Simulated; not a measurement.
# ThGe (Fm-3m): phonons at finite temperature, part 2 of 2

How do the phonons of ThGe change with temperature at fixed cell?

DFT PBE, scalar-relativistic, plane waves, norm-conserving pseudopotentials (unnamed code's own file for Th).

So far. Step 3 (The given cell once more, occupations Gaussian …): The static pressure at this volume is 1.9 GPa, so this functional's own equilibrium cell is larger. Step 4 (Single point at the given cell, occupations …): The static pressure at this volume is 1.9 GPa, so this functional's own equilibrium cell is larger.

## 5. Sampling the crystal at temperature (continued)

0 K; each column in its own order of rank; one wavevector of each set of like ones; translations left out; no LO-TO term. Modes at 0K, by row:

```
q1   q2   q3  rank  harmonic (cm⁻¹)  gaussian (cm⁻¹)  gaussian error (cm⁻¹)  hessian (cm⁻¹)  hessian error (cm⁻¹)  path integral (cm⁻¹)  path integral error (cm⁻¹)
 0    0    0     1            156.3            157.1                      0           156.8                   0.1                 156.7                         0.1
 0    0    0     2            156.3            157.1                      0           156.8                   0.1                 156.7                         0.1
 0    0    0     3            156.3            157.1                      0           156.8                   0.1                 156.7                         0.1
 0    0  0.5     1             92.6             92.8                      0            92.5                     0                  92.5                         0.1
 0    0  0.5     2             92.6             92.8                      0            92.5                     0                  92.5                         0.1
 0    0  0.5     3            128.2            128.2                      0           128.1                     0                   128                         0.1
 0    0  0.5     4            155.1            155.5                      0           155.2                     0                 155.2                         0.1
 0    0  0.5     5            155.1            155.5                      0           155.2                     0                 155.2                         0.1
 0    0  0.5     6              181            181.3                    0.1             181                   0.1                 181.1                         0.1
 0  0.5  0.5     1             65.1             64.8                      0            64.8                     0                  64.8                           0
 0  0.5  0.5     2             65.1             64.8                      0            64.8                     0                  64.8                           0
 0  0.5  0.5     3             79.6             79.2                      0            79.2                     0                  79.2                           0
 0  0.5  0.5     4            162.4            163.1                      0           162.8                     0                 162.8                         0.1
 0  0.5  0.5     5            162.4            163.1                      0           162.8                     0                 162.8                         0.1
 0  0.5  0.5     6            171.4              172                      0           171.8                     0                 171.8                         0.1
```

100 K; each column in its own order of rank; one wavevector of each set of like ones; translations left out; no LO-TO term. Modes at 100K, by row:

```
q1   q2   q3  rank  harmonic (cm⁻¹)  gaussian (cm⁻¹)  gaussian error (cm⁻¹)  hessian (cm⁻¹)  hessian error (cm⁻¹)  path integral (cm⁻¹)  path integral error (cm⁻¹)
 0    0    0     1            156.3            157.1                    0.2           156.4                   0.2                 156.3                         0.2
 0    0    0     2            156.3            157.1                    0.2           156.4                   0.2                 156.3                         0.2
 0    0    0     3            156.3            157.1                    0.2           156.4                   0.2                 156.3                         0.2
 0    0  0.5     1             92.6             92.8                      0            92.4                     0                  92.4                         0.1
 0    0  0.5     2             92.6             92.8                      0            92.4                     0                  92.4                         0.1
 0    0  0.5     3            128.2            128.1                    0.1           127.9                   0.1                 127.8                         0.1
 0    0  0.5     4            155.1            155.5                    0.1           154.9                   0.1                 154.9                         0.1
 0    0  0.5     5            155.1            155.5                    0.1           154.9                   0.1                 154.9                         0.1
 0    0  0.5     6              181            181.3                    0.1           180.7                   0.1                 180.7                         0.1
 0  0.5  0.5     1             65.1             64.6                      0            64.6                     0                  64.6                           0
 0  0.5  0.5     2             65.1             64.6                      0            64.6                     0                  64.6                           0
 0  0.5  0.5     3             79.6             79.2                      0            79.1                     0                  79.1                           0
 0  0.5  0.5     4            162.4            163.2                      0           162.6                     0                 162.7                         0.1
 0  0.5  0.5     5            162.4            163.2                      0           162.6                     0                 162.7                         0.1
 0  0.5  0.5     6            171.4            172.1                    0.1           171.6                   0.1                 171.6                         0.2
```

300 K; each column in its own order of rank; one wavevector of each set of like ones; translations left out; no LO-TO term. Modes at 300K, by row:

```
q1   q2   q3  rank  harmonic (cm⁻¹)  gaussian (cm⁻¹)  gaussian error (cm⁻¹)  hessian (cm⁻¹)  hessian error (cm⁻¹)  path integral (cm⁻¹)  path integral error (cm⁻¹)
 0    0    0     1            156.3            157.9                    0.2           155.9                   0.3                   156                         0.3
 0    0    0     2            156.3            157.9                    0.2           155.9                   0.3                   156                         0.3
 0    0    0     3            156.3            157.9                    0.2           155.9                   0.3                   156                         0.3
 0    0  0.5     1             92.6               93                    0.1            91.8                   0.1                  91.8                         0.1
 0    0  0.5     2             92.6               93                    0.1            91.8                   0.1                  91.8                         0.1
 0    0  0.5     3            128.2            128.1                    0.1           127.4                   0.1                 127.4                         0.1
 0    0  0.5     4            155.1              156                    0.1           154.2                   0.1                 154.2                         0.1
 0    0  0.5     5            155.1              156                    0.1           154.2                   0.1                 154.2                         0.1
 0    0  0.5     6              181            181.5                    0.1           179.9                   0.1                   180                         0.2
 0  0.5  0.5     1             65.1             63.9                    0.1            63.9                   0.1                  63.8                         0.1
 0  0.5  0.5     2             65.1             63.9                    0.1            63.9                   0.1                  63.8                         0.1
 0  0.5  0.5     3             79.6             78.6                    0.1            78.5                   0.1                  78.5                         0.1
 0  0.5  0.5     4            162.4            164.1                    0.1           162.3                   0.1                 162.4                         0.2
 0  0.5  0.5     5            162.4            164.1                    0.1           162.3                   0.1                 162.4                         0.2
 0  0.5  0.5     6            171.4              173                    0.1           171.4                   0.1                 171.4                         0.2
```

800 K; each column in its own order of rank; one wavevector of each set of like ones; translations left out; no LO-TO term. Modes at 800K, by row:

```
q1   q2   q3  rank  harmonic (cm⁻¹)  gaussian (cm⁻¹)  gaussian error (cm⁻¹)  hessian (cm⁻¹)  hessian error (cm⁻¹)  path integral (cm⁻¹)  path integral error (cm⁻¹)
 0    0    0     1            156.3              161                    0.3           155.9                   0.4                 155.8                         0.3
 0    0    0     2            156.3              161                    0.3           155.9                   0.4                 155.8                         0.3
 0    0    0     3            156.3              161                    0.3           155.9                   0.4                 155.8                         0.3
 0    0  0.5     1             92.6             93.5                    0.2            90.3                   0.3                    90                         0.3
 0    0  0.5     2             92.6             93.5                    0.2            90.3                   0.3                    90                         0.3
 0    0  0.5     3            128.2            127.2                    0.3           125.4                   0.4                 125.2                         0.3
 0    0  0.5     4            155.1            157.3                    0.3           152.5                   0.4                 152.4                         0.3
 0    0  0.5     5            155.1            157.3                    0.3           152.5                   0.4                 152.4                         0.3
 0    0  0.5     6              181            182.1                    0.4           177.9                   0.5                 177.4                         0.4
 0  0.5  0.5     1             65.1             61.5                    0.4            61.5                   0.4                  61.3                         0.4
 0  0.5  0.5     2             65.1             61.5                    0.4            61.5                   0.4                  61.3                         0.4
 0  0.5  0.5     3             79.6             76.6                    0.7            76.5                   0.7                  76.3                         0.4
 0  0.5  0.5     4            162.4            166.3                    0.3           161.8                   0.4                 161.5                         0.3
 0  0.5  0.5     5            162.4            166.3                    0.3           161.8                   0.4                 161.5                         0.3
 0  0.5  0.5     6            171.4            174.8                    0.4           170.7                   0.5                 170.1                         0.5
```

By temperature, by row:

```
T (K)  verdict  pressure (GPa)  error (GPa)  vibrational free energy (eV/cell)  entropy (J/mol-cell/K)  free energy beyond the Gaussian (eV/cell)  mean-square displacement of the first Th, sum over three axes, rings (Å²)  rings doubtful
    0   stable           2.048       0.0072                            0.04615                       0                                   -1.53e-5                                                                   0.002151           false
  100   stable            2.11       0.0063                            0.03386                   30.91                                   -4.07e-5                                                                   0.003959           false
  300   stable           2.453        0.012                           -0.08827                   79.87                                   -3.98e-4                                                                    0.01092           false
  800   stable           3.367        0.015                            -0.6469                   128.1                                   -0.00291                                                                    0.03039           false
```

Table of lowest frequency on the supercell's wavevectors (translations apart) by temperature:

```
temperature (K)  harmonic (cm⁻¹)  gaussian (cm⁻¹)  hessian (cm⁻¹)  path integral (cm⁻¹)
              0             65.1             64.8            64.8                  64.8
            100             65.1             64.6            64.6                  64.6
            300             65.1             63.9            63.9                  63.9
            800             65.1             61.5            61.5                  61.2
```

Free-energy Hessian at 800 K, interpolated by phonopy, no LO-TO term. Phonon branches along the path, in cm⁻¹:

```
    point  branch 1  branch 2  branch 3  branch 4  branch 5  branch 6
        Γ         0         0         0       156       156       156
  halfway        53        53        94       152       163       163
        X        62        62        76       162       162       171
  halfway        67        78        80       157       165       172
        W        76        76        98       151       170       170
  halfway        75        78        94       153       168       172
        K        76        78        91       156       165       172
  halfway        61        76       100       148       164       167
        Γ         0         0         0       156       156       156
  halfway        62        62        88       155       155       168
        L        90        90       125       152       152       178
  halfway        85        86       111       153       162       174
        U        76        78        91       156       165       172
  halfway        75        78        94       153       168       172
        W        76        76        98       151       170       170
  halfway        84        84       109       152       164       173
        L        90        90       125       152       152       178
  halfway        85        86       111       153       162       174
        K        76        78        91       156       165       172
jump to U        76        78        91       156       165       172
  halfway        66        71        77       160       163       171
        X        62        62        76       162       162       171
```

The phonon branches as a text plot (rows in cm⁻¹):

```
    174 |        ***********           *********** **************
    167 |    ****  *************     **      *********      ***
    159 |**** * ****     *    *******      **  *      *   **  ***
    152 | ****      ***** ** *****   ********** **************
    145 |                   *
    137 |
    130 |
    122 |                                ***           ***
    115 |                  *            *   *         *   **
    107 |                 * *                *      **
    100 |             *      *         *         ***        *
     93 |    **      * ***                **  ***      ***   *
     85 |      *    *     *** **      * ** ***       **   **
     78 |   *   ************ *                *******       *****
     70 |          ***      *        * *                      **
     63 |      *****         ***      *                        **
     56 |  * **                 *
     48 |                     **    **
     41 |   *                   *
     33 | **                    **  *
     26 |                          *
     19 | *                      * *
     11 |
      4 |*                        *
         Γ       X    W  K        Γ      L     U  W     L   K|U X
```

On this path the spectrum ends at 178 cm⁻¹ (at L). No branch goes imaginary on this path.

## 6. Outcome

| Quantity | Value |
| --- | --- |
| 0 K | stable; softest mode 64.8 cm⁻¹ (harmonic 65.1); pressure 2.05 GPa |
| 100 K | stable; softest mode 64.6 cm⁻¹ (harmonic 65.1); pressure 2.11 GPa |
| 300 K | stable; softest mode 63.9 cm⁻¹ (harmonic 65.1); pressure 2.45 GPa |
| 800 K | stable; softest mode 61.5 cm⁻¹ (harmonic 65.1); pressure 3.37 GPa |

**Reading.** At fixed cell ThGe is judged stable at 0 K, stable at 100 K, stable at 300 K and stable at 800 K. The crystal is harmonically stable on these wavevectors; at fixed cell its lowest frequency is 65.1 cm⁻¹ in the harmonic picture and 61.5 cm⁻¹ from the free energy at 800 K. At 800 K the largest relative shift among harmonically stable modes above 20 cm⁻¹ that exceeds three times its error is at q = (0, 0.5, 0.5): 65.1 cm⁻¹ becomes 61.5 ± 0.4 cm⁻¹, matching modes by rank. The pressure column includes 1.9 GPa of the lattice at rest on the supercell's coarser k-mesh; in the Gaussian the ions' motion adds +1.52 GPa at 800 K, from the supercell's own modes alone. The path-integral figures under 0 K were sampled at 4.7 K. The cell is held fixed, the 16-atom supercell samples only its own wavevectors, and linewidths are not included; the verdicts are statistical. The series or run stands on the volume of the database entry, not on this functional's own equilibrium cell.

Wall times in the study that this comes from, which may hold more runs than are used here (PBE, ThGe, cutoff 1061.2 eV), all on 1 × NVIDIA GB200 (shared by up to 2 runs) with 18 threads of Arm Neoverse V2, shared host:

| run | atoms | k-mesh | supercell | runs | wall time |
| --- | --- | --- | --- | --- | --- |
| SCF | 2 | 6×6×6 | – | 1 | 1 s |
| SCF | 2 | 12×12×12 | – | 2 | 1.3 to 1.4 s each |
| finite-displacement phonons, self-consistent phonons and interpolated qmesh | 2 in the unit cell | 12×12×12 | 2×2×2 | 1 | 12 min |

[Logs are printed without paths, hosts, clocks, repeated set-up lines and the standing remarks that a program may print on its own settings, such as how far it seeks lower states.]

[Hosts, paths, dates, database ids (printed as entryN), source tags and the programs' standing remarks are cut or masked in the printed files.]

[A step with changed settings may run another functional than the one named; its input shows which.]

[Pressures of single members of a volume series are the stress at the run's cutoff; with an incomplete basis they can lie off −dE/dV of the same runs, and they are not shown converged.]
